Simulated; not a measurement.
# What HfGeO3 (built on the sites of a database entry of TiPbO3) distorts into, part 2 of 2

Which phase does HfGeO3 (built on the sites of a database entry of TiPbO3) fall into along its unstable mode, and how much energy does it gain?

DFT PBEsol, scalar-relativistic, plane waves, PAW.

So far, highest frequency on the path or at a solved wavevector (cm⁻¹): step 2 (phonons on a q mesh) 900. Also lowest frequency on the path (cm⁻¹): step 2 -269.

The structure was built from a prototype and need not be the compound's stable phase.

**6. Relaxation from the frozen mode**

Starting from the lowest point found, all atoms and the cell are let go, so that strain and other modes of the same symmetry can join in.

Input file input.yaml:

```yaml
crystal:
  lattice:
    - [4.0652779879, 4.0652779879, 0.0]
    - [4.0652779879, 0.0, 4.0652779879]
    - [4.0652779879, 0.0, -4.0652779879]
  atoms:
    - { symbol: Hf, position: [0.5, 0.25, 0.75] }
    - { symbol: Hf, position: [0.5, 0.75, 0.25] }
    - { symbol: Ge, position: [0.0, 0.5, 0.5] }
    - { symbol: Ge, position: [0.0, 0.0, 0.0] }
    - { symbol: O, position: [0.5, 0.0737956914, 0.4262043086] }
    - { symbol: O, position: [0.5, 0.4262043086, 0.0737956914] }
    - { symbol: O, position: [0.0, 0.0, 0.5] }
    - { symbol: O, position: [0.0, 0.5, 0.0] }
    - { symbol: O, position: [0.5, 0.5737956914, 0.5737956914] }
    - { symbol: O, position: [0.5, -0.0737956914, -0.0737956914] }
kpoints:
  mp_grid: { grid: [6, 6, 6] }
hamiltonian:
  xc: pbesol
scf:
  occupations: { method: fixed }
output:
  forces: true
  stress: true
  eigenvalues: true
relax:
  adjacent_minimum: "off"
  f_tol: 0.002
  max_steps: 120
  cell: { stress_tol: 0.03 }
```

On the command line:

```console
$ dft run input.yaml --threads 4 --pin off --max-ram 7168MiB --backend cpu --events-out ev --progress --plain --runs-dir out
```

Numbers of over 12 decimals in the logs are rounded to 6 here.

Log:

```text
[...]
Crystal: 10 atoms, lattice volume = 134.370 Å³
Basis set: ecut = 420 eV, 2685 PW (Γ), exchange–correlation on 80×80×80 points (8 copies of the dense FFT grid, shifted against one another)
Bands: 70, of which v1, the nominal top of the filled ones, is band 58 counted from 1 (57 counted from 0)
Symmetry: 16 space group operations
[...]
k-points: 30 of 216
[...]
SCF iter   1: F=—  HF=-43075.529717 eV  |F-HF|=—  |Δ(HF+E_count)|=         —  Δρ=1.55e-2  dr2=2.87e-1  ethr=1.77e-3  ⟨swp⟩=4.0  Hψ=5893  notcnv=0  defer=231
[...]
SCF iter  10: F=-43075.454823 eV  HF=-43075.454823 eV  |F-HF|=1.38e-9  |Δ(HF+E_count)|=   3.68e-8  Δρ=2.04e-6  dr2=3.77e-9  ethr=8.62e-11  ⟨swp⟩=2.1  Hψ=7034  notcnv=0
SCF 1 converged in 10 iterations: F = -43075.454823 eV  dr2 = 3.77e-9
[...]
relax step   1: F+E_penalty+E_count = -43075.45482261 eV  Δ(F+E_penalty+E_count) = +0.000e0 eV  max|allowed force component| = 3.392e-2 eV/Å  Δτ_max = 0.0000 Å  P = -7.680 GPa  Ω = 134.370 Å³  (10 SCF iters, dr2 threshold 1.00e-7 eV, accepted)
Crystal: 10 atoms, lattice volume = 124.640 Å³
Basis set: ecut = 420 eV, 2453 PW (Γ), exchange–correlation on 80×80×80 points (8 copies of the dense FFT grid, shifted against one another)
[...]
iter 1 solved again at ethr=1.30e-4 eV; its pass at ethr=3.10e-3 eV (dr2=1.50e-1 eV) is discarded
[...]
SCF iter   8: F=-43075.677395 eV  HF=-43075.677395 eV  |F-HF|=1.93e-7  |Δ(HF+E_count)|=   4.18e-9  Δρ=1.93e-5  dr2=3.97e-7  ethr=8.62e-10  ⟨swp⟩=9.2  Hψ=12242  notcnv=0
SCF 2 converged in 8 iterations: F = -43075.677395 eV  dr2 = 3.97e-7
[...]
relax step   2: F+E_penalty+E_count = -43075.67739486 eV  Δ(F+E_penalty+E_count) = -2.226e-1 eV  max|allowed force component| = 7.074e-2 eV/Å  Δτ_max = 0.0698 Å  P = +3.648 GPa  Ω = 124.640 Å³  energy of the carried Pulay correction = +3.905e-2 eV  (8 SCF iters, dr2 threshold 1.00e-6 eV, accepted)
Crystal: 10 atoms, lattice volume = 127.416 Å³
Basis set: ecut = 420 eV, 2509 PW (Γ), exchange–correlation on 80×80×80 points (8 copies of the dense FFT grid, shifted against one another)
[...]
SCF iter   6: F=-43075.696574 eV  HF=-43075.696575 eV  |F-HF|=1.49e-7  |Δ(HF+E_count)|=   1.76e-6  Δρ=2.54e-5  dr2=7.29e-7  ethr=8.62e-10  ⟨swp⟩=9.0  Hψ=12909  notcnv=0
SCF 3 converged in 6 iterations: F = -43075.696574 eV  dr2 = 7.29e-7
relax step   3: F+E_penalty+E_count = -43075.69657437 eV  Δ(F+E_penalty+E_count) = -1.918e-2 eV  max|allowed force component| = 2.763e-2 eV/Å  Δτ_max = 0.0194 Å  P = -0.181 GPa  Ω = 127.416 Å³  energy of the carried Pulay correction = +2.761e-2 eV  (6 SCF iters, dr2 threshold 1.00e-6 eV, accepted)
[...]
relax step   4: F+E_penalty+E_count = -43075.69811587 eV  Δ(F+E_penalty+E_count) = -1.541e-3 eV  max|allowed force component| = 1.502e-2 eV/Å  Δτ_max = 0.0001 Å  P = -0.013 GPa  Ω = 127.264 Å³  energy of the carried Pulay correction = +2.823e-2 eV  (5 SCF iters, dr2 threshold 6.81e-7 eV, accepted)
[...]
relax step   5: F+E_penalty+E_count = -43075.69842923 eV  Δ(F+E_penalty+E_count) = -3.134e-4 eV  max|allowed force component| = 3.522e-3 eV/Å  Δτ_max = 0.0018 Å  P = +0.018 GPa  Ω = 127.241 Å³  energy of the carried Pulay correction = +2.832e-2 eV  (5 SCF iters, dr2 threshold 2.20e-7 eV, accepted)
[...]
relax step   6: F+E_penalty+E_count = -43075.69841499 eV  Δ(F+E_penalty+E_count) = +1.424e-5 eV  max|allowed force component| = 7.963e-4 eV/Å  Δτ_max = 0.0006 Å  P = -0.006 GPa  Ω = 127.246 Å³  energy of the carried Pulay correction = +2.831e-2 eV  (5 SCF iters, dr2 threshold 2.82e-9 eV, accepted)
[...]
relax step   7: F+E_penalty+E_count = -43075.67776477 eV  Δ(F+E_penalty+E_count) = +2.065e-2 eV  max|allowed force component| = 1.871e-3 eV/Å  Δτ_max = 0.0000 Å  P = -0.311 GPa  Ω = 127.246 Å³  stress off target by 3.54e-1 GPa  SCF on the basis re-selected at this cell (its energy is not comparable with the rows above)  (8 SCF iters)
[...]
relax step   8: F+E_penalty+E_count = -43075.67897166 eV  Δ(F+E_penalty+E_count) = -1.207e-3 eV  max|allowed force component| = 1.822e-4 eV/Å  Δτ_max = 0.0012 Å  P = -0.004 GPa  Ω = 127.011 Å³  energy of the carried Pulay correction = +9.524e-4 eV  (5 SCF iters, dr2 threshold 3.13e-7 eV, accepted)
[...]
SCF iter   7: F=-43075.678094 eV  HF=-43075.678094 eV  |F-HF|=2.18e-11  |Δ(HF+E_count)|=  7.28e-12  Δρ=7.73e-8  dr2=6.46e-12  ethr=1.00e-12  ⟨swp⟩=9.4  Hψ=8831  notcnv=0
SCF 9 converged in 7 iterations: F = -43075.678094 eV  dr2 = 6.46e-12
relax step   9: F+E_penalty+E_count = -43075.67809362 eV  Δ(F+E_penalty+E_count) = +8.780e-4 eV  max|allowed force component| = 9.815e-5 eV/Å  Δτ_max = 0.0000 Å  P = -0.011 GPa  Ω = 127.011 Å³  stress off target by 1.34e-2 GPa  SCF on the basis re-selected at this cell (its energy is not comparable with the rows above)  (7 SCF iters)
[...]
SCF converged after 7 iterations
Free energy (F): -43075.678094 eV
[...]
Internal energy: -43075.678094 eV  (E = F + TS)
E sigma→0 (E₀):  -43075.678094 eV
Fermi energy:    11.448807 eV
[...]
--- Forces (eV/Å), atoms counted from 1 ---
  atom   1  Hf     0.00000000    -0.00000000     0.00000000
  atom   2  Hf     0.00000000    -0.00000000    -0.00000000
  atom   3  Ge     0.00000000     0.00000000     0.00000000
  atom   4  Ge     0.00000000     0.00000000     0.00000000
  atom   5  O      0.00000000     0.00000000     0.00009815
  atom   6  O      0.00000000    -0.00000000    -0.00009815
  atom   7  O      0.00000000     0.00000000    -0.00000000
  atom   8  O      0.00000000     0.00000000    -0.00000000
  atom   9  O      0.00009815     0.00000000     0.00000000
  atom  10  O     -0.00009815     0.00000000     0.00000000
  max |Σ_I F_I| component: 2.78e-17 eV/Å
--- Stress (GPa, compression-positive) ---
       -0.013396       0.000000       0.000000
        0.000000      -0.007392       0.000000
        0.000000       0.000000      -0.013396
  P = ⅓ Tr σ = -0.0114 GPa (-0.114 kbar)
--- Band table (eV; the first three rows and the last of 30) ---
  k-point 0: bands = [... 54 lower, 10.3505, 10.6371, 10.6371, 10.9161, 14.8551, 14.8551, 15.8046, 15.9879, ... 8 higher]
  k-point 1: bands = [... 54 lower, 10.3060, 10.4659, 10.5302, 10.7860, 14.8134, 15.0409, 15.4704, 15.7258, ... 8 higher]
  k-point 2: bands = [... 54 lower, 10.0801, 10.3471, 10.5702, 10.5786, 14.1782, 14.3033, 15.4010, 15.4952, ... 8 higher]
  k-point 29: bands = [... 54 lower, 9.7145, 10.6373, 10.6373, 11.4488, 14.9299, 14.9299, 14.9315, 14.9315, ... 8 higher]
--- Relaxed structure (7 steps of the walk, 7 accepted, 2 SCFs on fresh bases) ---
  F+E_penalty+E_count = -43075.67809362 eV   max|allowed force component| = 9.815e-5 eV/Å   (the final SCF, on the basis selected at the relaxed cell)
  cell:  # Å, volume = 127.0105 Å³
    - [3.951035, 4.068065, 0.0]
    - [3.951035, 0, 3.951035]
    - [3.951035, 0, -3.951035]
  atoms:
    - { symbol: Hf, position: [0.5, 0.25, 0.75] }
    - { symbol: Hf, position: [0.5, 0.75, 0.25] }
    - { symbol: Ge, position: [0, 0.5, 0.5] }
    - { symbol: Ge, position: [0, 3.8671233671675063e-19, 2.9870194284328315e-19] }
    - { symbol: O, position: [0.5, 0.079988, 0.420012] }
    - { symbol: O, position: [0.5, 0.420012, 0.079988] }
    - { symbol: O, position: [0, 0.0, 0.5] }
    - { symbol: O, position: [0, 0.5, 0.0] }
    - { symbol: O, position: [0.5, 0.579988, 0.579988] }
    - { symbol: O, position: [0.5, -0.079988, -0.079988] }
```

Run time: 48 s. Hardware: 4 threads of Arm Neoverse V1, shared host; peak memory 0.69 GiB.

The steps of the relaxation:

```
step  energy less that of the first step (eV)  largest force component (eV/Å)  pressure (GPa)  volume (Å³)
   1                                   0.0000                          0.0339           -7.68       134.37
   2                                  -0.2226                          0.0707            3.65       124.64
   3                                  -0.2418                          0.0276           -0.18       127.42
   4                                  -0.2433                          0.0150           -0.01       127.26
   5                                  -0.2436                          0.0035            0.02       127.24
   6                                  -0.2436                          0.0008           -0.01       127.25
  7*                                  -0.2229                          0.0019           -0.31       127.25
   8                                  -0.2241                          0.0002            0.00       127.01
  9*                                  -0.2233                          0.0001           -0.01       127.01
```

Relaxation steps marked * repeat the geometry before them on a plane-wave basis chosen anew for their cell, so energy and pressure can jump there.

The run keeps the 16 symmetry operations that it works with, so distortions that break them were not tested.

```
conventional cell, symmetrised  before  after  change
                         a (Å)   5.749  5.588  -2.8 %
                         b (Å)   5.749  5.588  -2.8 %
                         c (Å)   8.131  8.136  +0.1 %
              volume (Å³/atom)   13.44  12.70  -5.5 %
```

The atoms that moved most (Å, as changes of fractional coordinates times the final cell):

```
atom      dx     dy      dz  length
  O9   0.049  0.000   0.000   0.049
  O6   0.000  0.000  -0.049   0.049
 O10  -0.049  0.000   0.000   0.049
  O5   0.000  0.000   0.049   0.049
```

Final coordinates:

```xyz
10
Lattice="3.9510 4.0681 0.0000 3.9510 0.0000 3.9510 3.9510 0.0000 -3.9510" Properties=species:S:1:pos:R:3 pbc="T T T"
Hf    5.9266    2.0340   -1.9755
Hf    5.9266    2.0340    1.9755
Ge    3.9510    0.0000    0.0000
Ge    0.0000    0.0000    0.0000
O     3.9510    2.0340   -1.3434
O     3.9510    2.0340    1.3434
O     1.9755    0.0000   -1.9755
O     1.9755    0.0000    1.9755
O     6.5586    2.0340    0.0000
O     1.3434    2.0340    0.0000
```

This step gave:

| Item | Value |
| --- | --- |
| pressure | -0.01139 GPa |
| gap on the k-mesh | 1.282 eV |
| volume per atom | 12.70 Å³ |

The distorted start has space group I4/mcm; the relaxation ends in I4/mcm.

**7. Outcome**

```json
{
 "unstable mode of the parent": "q = (-0.5, -0.5, -0.5), 266i cm⁻¹",
 "depth at the lowest point sampled": "128 meV/atom",
 "largest atomic shift at that point": "0.6 Å",
 "space group reached (within 0.01 Å)": "I4/mcm",
 "energy gained over the parent (first relaxation, on the mesh of the frozen mode)": "151 meV/atom",
 "volume per atom, phase reached": "12.7 Å³",
 "gap on the k-mesh, phase reached": "1.28 eV"
}
```

Along this mode the structure falls into I4/mcm, 151 meV/atom below the parent. At the parent's cell the well is 128.3 meV/atom deep on the steps tried, with its lowest point at a shift of 0.6 Å. That is the last step tried, so the steps alone don't bracket the bottom of the well. Relaxing atoms and cell changes the gain by +22.33 meV/atom against the lowest step (energies at zero smearing). The modes of the phase reached were not computed on this path. Of the 4 patterns followed to their end from this parent, this one ends 90.6 meV/atom above the lowest, Imma. Another end point lies within 1 meV/atom; how such a difference moves with mesh and cutoff was not tested. Each path keeps the symmetry of its pattern, so a lower phase may lie along a pattern not tried. The q mesh stands for a supercell only 8.1 Å across, so branches between the solved wavevectors are rough. Spin-orbit coupling is left out, which can matter for the heavy elements here. The starting cell was built on a prototype and not taken from a measurement, so the phase need not exist.

[Logs are printed without paths, hosts, clocks, repeated set-up lines and the standing remarks that a program may print on its own settings, such as how far it seeks lower states.]

[Hosts, paths, dates, database ids (printed as entryN), source tags and the programs' standing remarks are cut or masked in the printed files.]
